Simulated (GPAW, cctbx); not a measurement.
# Ge3Te4Pb: the scripts behind a bonding study

Short scripts, each with its output. The cell is our own: ordered rocksalt alloy in the eight-atom cube, 3 of 4 Pb sites given to Ge.

### 1. Build the all-electron density and subtract free atoms

```text
cell
1.0
     6.164840900    0.000000000    0.000000000
     0.000000000    6.164840900    0.000000000
     0.000000000    0.000000000    6.164840900
Pb Te Ge
1 4 3
Direct
0.500000000 0.500000000 0.500000000
0.500000000 0.000000000 0.500000000
0.500000000 0.500000000 0.000000000
0.000000000 0.000000000 0.000000000
0.000000000 0.500000000 0.500000000
0.000000000 0.000000000 0.500000000
0.000000000 0.500000000 0.000000000
0.500000000 0.000000000 0.000000000
```

```python
import numpy as np
from ase.io import read
from ase.units import Bohr
from gpaw import GPAW, PW, FermiDirac
from gpaw.calculator import GPAW as OldGPAW
from gpaw.mpi import serial_comm, world
from scipy.special import erfc
from scipy.spatial import cKDTree

atoms = read("cell.vasp")
atoms.calc = GPAW(mode=PW(600), xc="PBE", kpts={"size": (4, 4, 4), "gamma": True},
                 occupations=FermiDirac(0.02), maxiter=160, symmetry={"tolerance": 1e-5}, txt="scf.txt")
atoms.get_potential_energy()
rho = atoms.calc.get_all_electron_density(gridrefinement=2)
moments = atoms.get_magnetic_moments() if atoms.calc.get_number_of_spins() == 2 else np.zeros(len(atoms))
total = atoms.get_magnetic_moment() if moments.any() else 0.0
if world.rank == 0:
    free = OldGPAW(mode=PW(600), xc="PBE", txt=None, communicator=serial_comm)
    neutral = atoms.copy()
    neutral.set_initial_magnetic_moments(None)
    free.initialize(neutral)
    free.set_positions(neutral)
    drho = rho - free.get_all_electron_density(gridrefinement=2)
    # GPAW starts from confined atoms: exchange their smooth part for that of the datasets' free atoms
    h = np.stack(np.meshgrid(*[np.fft.fftfreq(n, 1 / n) for n in drho.shape], indexing="ij"), -1)
    gabs = np.linalg.norm(h @ atoms.cell.reciprocal(), axis=-1)
    tails = np.fft.fftn(free.get_pseudo_density(gridrefinement=2))
    g, form, v0 = np.linspace(0, gabs.max(), 1500), {}, 0
    for e in set(atoms.symbols):
        idx = atoms.symbols.search(e)
        d = free.setups[idx[0]].data
        r, w = d.rgd.r_g * Bohr, d.rgd.r_g**2 * d.rgd.dr_g
        j0 = np.sinc(2 * g[:, None] * r)
        smooth = sum(f * p**2 for f, p in zip(d.f_j, d.phit_jg)) + np.sqrt(4 * np.pi) * d.nct_g
        full = sum(f * p**2 for f, p in zip(d.f_j, d.phi_jg)) + np.sqrt(4 * np.pi) * d.nc_g
        phase = sum(np.exp(-2j * np.pi * h @ s) for s in atoms.get_scaled_positions()[idx])
        tails -= np.interp(gabs, g, j0 @ (smooth * w)) * phase * drho.size / atoms.get_volume()
        form[e] = j0 @ (full * w)
        v0 += 2 * np.pi / 3 * 14.3996 * (full * w * r**2).sum() * len(idx)  # V A^3
    tails *= 0.5 * erfc((gabs - 1.8) / 0.25)  # the tails differ at long wavelengths alone
    drho += np.fft.ifftn(tails).real  # crystal minus superposed spherical free atoms
    np.save("drho.npy", drho)
    dv = atoms.get_volume() / drho.size
    print("grid", drho.shape, " electrons %.3f" % (rho.sum() * dv), " moved by bonding %.3f e" % (abs(drho).sum() * dv / 2))
    pts = np.indices(drho.shape).reshape(3, -1).T / drho.shape @ atoms.cell
    shifts = (np.indices((3, 3, 3)).reshape(3, -1).T - 1) @ atoms.cell
    images = (atoms.positions[None] + shifts[:, None]).reshape(-1, 3)
    dist, idx = cKDTree(images).query(pts, k=4)
    out = drho.ravel()[dist[:, 0] > 0.5]
    print("deformation density beyond 0.5 A of the nuclei: max %.3f, min %.3f e/A^3" % (out.max(), out.min()))
    tie = dist < dist[:, :1] + 1e-4
    q = -np.bincount((idx % len(atoms))[tie], (drho.ravel()[:, None] / tie.sum(1, keepdims=True) * tie)[tie], len(atoms)) * dv
    print("atom        x       y       z   Voronoi charge  moment")
    for a, s, c, m in zip(atoms, atoms.get_scaled_positions(), q, moments):
        print("%-2s%-3d %7.4f %7.4f %7.4f %10.3f %10.2f" % (a.symbol, a.index + 1, *s, c, m))
    np.savez("free.npz", g=g, **form)
    print("mean inner potential of superposed free atoms %.3f V" % (v0 / atoms.get_volume()))
    print("total magnetic moment %.3f muB" % total)
```

```console
$ OMP_NUM_THREADS=1 mpirun -n 4 gpaw python run.py > gpaw.log
```

```text
grid (70, 70, 70)  electrons 386.000  moved by bonding 0.990 e
deformation density beyond 0.5 A of the nuclei: max 0.043, min -0.033 e/A^3
atom        x       y       z   Voronoi charge  moment
Pb1    0.5000  0.5000  0.5000      0.178       0.00
Te2    0.5000  0.0000  0.5000     -0.132       0.00
Te3    0.5000  0.5000  0.0000     -0.132       0.00
Te4    0.0000  0.0000  0.0000     -0.108       0.00
Te5    0.0000  0.5000  0.5000     -0.132       0.00
Ge6    0.0000  0.0000  0.5000      0.109       0.00
Ge7    0.0000  0.5000  0.0000      0.109       0.00
Ge8    0.5000  0.0000  0.0000      0.109       0.00
mean inner potential of superposed free atoms 16.160 V
total magnetic moment 0.000 muB
```

Time: 40 s on 4 cores of Arm Neoverse N1 (shared host), peak memory 0.98 GiB.

### 2. Fourier-transform the difference

```python
from cctbx import adptbx, crystal, miller, xray
from cctbx.eltbx import tiny_pse
import numpy as np

cs = crystal.symmetry(unit_cell=(6.1648, 6.1648, 6.1648, 90, 90, 90), space_group_symbol='Hall: -P 4 2 3')  # Pm-3m
atoms = [  # label, site, U (iso, or U11 U22 U33 U12 U13 U23 in A^2), occupancy
    ("Pb1", (0.5, 0.5, 0.5), 0.0000, 1),
    ("Te1", (0.5, 0, 0.5), 0.0000, 1),
    ("Te2", (0, 0, 0), 0.0000, 1),
    ("Ge1", (0, 0, 0.5), 0.0000, 1),
]
xs = xray.structure(crystal_symmetry=cs)
for label, site, u, occ in atoms:
    u = adptbx.u_cif_as_u_star(cs.unit_cell(), u) if isinstance(u, tuple) else u
    xs.add_scatterer(xray.scatterer(label, site=site, u=u, occupancy=occ))
xs.scattering_type_registry(table="wk1995")
drho = np.load("drho.npy")
T = np.array([[1, 0, 0], [0, 1, 0], [0, 0, 1]])  # conventional axes in terms of the primitive ones
dF = np.fft.ifftn(drho) * 234.29640  # electrons a conventional cell, indexed by primitive hkl
ms = miller.build_set(cs, anomalous_flag=False, d_min=0.9).sort("resolution")
iam = ms.structure_factors_from_scatterers(xs, algorithm="direct").f_calc()
p1 = xs.expand_to_p1()
z = np.array([tiny_pse.table(sc.scattering_type).atomic_number() for sc in p1.scatterers()])
x = np.array(p1.sites_frac())
free = np.load("free.npz")
print("static structure factors of the conventional cell: F in electrons, V (Mott-Bethe) in volts")
print("   h  k  l      d  |F| table  |F| free   |F| DFT   change   |V| free  |V| DFT  change %")
for h, d, table in list(zip(ms.indices(), ms.d_spacings().data(), iam.data()))[:26]:
    df = dF[tuple(np.rint(np.linalg.solve(T, h)).astype(int))]
    phase = np.exp(2j * np.pi * x @ h)
    f = sum(np.interp(1 / d, free["g"], free[sc.scattering_type]) * p for sc, p in zip(p1.scatterers(), phase))
    fz = (z * phase).sum()
    c = 14.3996 * d * d / (np.pi * cs.unit_cell().volume())
    v0, v1 = abs(fz - f) * c, abs(fz - f - df) * c
    print("%4d%3d%3d %7.4f %9.3f %9.3f %9.3f %8.3f %9.3f %8.3f %8s" % (h + (d, abs(table), abs(f), abs(f + df), abs(f + df) - abs(f), v0, v1, "%.1f" % (100 * (v1 / v0 - 1)) if v0 > 0.02 else "-")))
```

```console
$ python run.py
```

```text
static structure factors of the conventional cell: F in electrons, V (Mott-Bethe) in volts
   h  k  l      d  |F| table  |F| free   |F| DFT   change   |V| free  |V| DFT  change %
   0  1  0  6.1648    48.670    48.599    48.599   -0.000     1.042    1.042      0.0
   0  1  1  4.3592    47.538    47.453    47.435   -0.017     0.947    0.953      0.7
   1  1  1  3.5592    23.889    23.986    24.317    0.331     1.491    1.408     -5.5
   0  2  0  3.0824   329.795   329.947   330.052    0.105    10.419   10.399     -0.2
   0  2  1  2.7570    44.806    44.753    44.785    0.032     0.780    0.775     -0.6
   1  2  1  2.5168    44.035    44.004    44.008    0.004     0.743    0.743     -0.1
   0  2  2  2.1796   300.160   300.138   299.798   -0.340     7.980    8.011      0.4
   1  2  2  2.0549    42.020    42.049    42.052    0.003     0.657    0.657     -0.0
   0  3  0  2.0549    42.020    42.049    42.151    0.102     0.657    0.648     -1.3
   0  3  1  1.9495    41.432    41.476    41.538    0.062     0.634    0.629     -0.7
   1  3  1  1.8588    17.157    17.423    17.256   -0.167     0.850    0.861      1.3
   2  2  2  1.7796   279.647   279.450   279.062   -0.388     6.602    6.626      0.4
   0  3  2  1.7098    39.874    39.942    39.971    0.029     0.575    0.574     -0.3
   1  3  2  1.6476    39.413    39.484    39.500    0.016     0.558    0.558     -0.2
   0  4  0  1.5412   263.546   263.275   263.725    0.451     5.703    5.682     -0.4
   2  3  2  1.4952    38.172    38.239    38.248    0.009     0.514    0.514     -0.1
   0  4  1  1.4952    38.172    38.239    38.230   -0.009     0.514    0.515      0.1
   1  4  1  1.4531    37.799    37.862    37.855   -0.007     0.501    0.502      0.1
   0  3  3  1.4531    37.799    37.862    37.877    0.015     0.501    0.501     -0.1
   1  3  3  1.4143    14.781    14.982    14.954   -0.028     0.588    0.589      0.2
   0  4  2  1.3785   250.107   249.834   249.988    0.154     5.062    5.056     -0.1
   1  4  2  1.3453    36.778    36.828    36.825   -0.003     0.466    0.466      0.0
   2  3  3  1.3143    36.467    36.512    36.515    0.003     0.456    0.456     -0.0
   2  4  2  1.2584   238.517   238.282   238.329    0.047     4.576    4.575     -0.0
   0  4  3  1.2330    35.604    35.638    35.638   -0.000     0.427    0.427      0.0
   0  5  0  1.2330    35.604    35.638    35.636   -0.002     0.427    0.427      0.0
```

Time: 0.56 s on 1 core of Arm Neoverse N1 (shared host), peak memory 0.08 GiB.

[Outputs are excerpts: Python notices, other lines and further rows are left out; steps that failed or that the build refused (PBEsol, TPSS) are not shown.]

[Logs are printed without paths, hosts, clocks, repeated set-up lines and the standing remarks that a program may print on its own settings, such as how far it seeks lower states.]
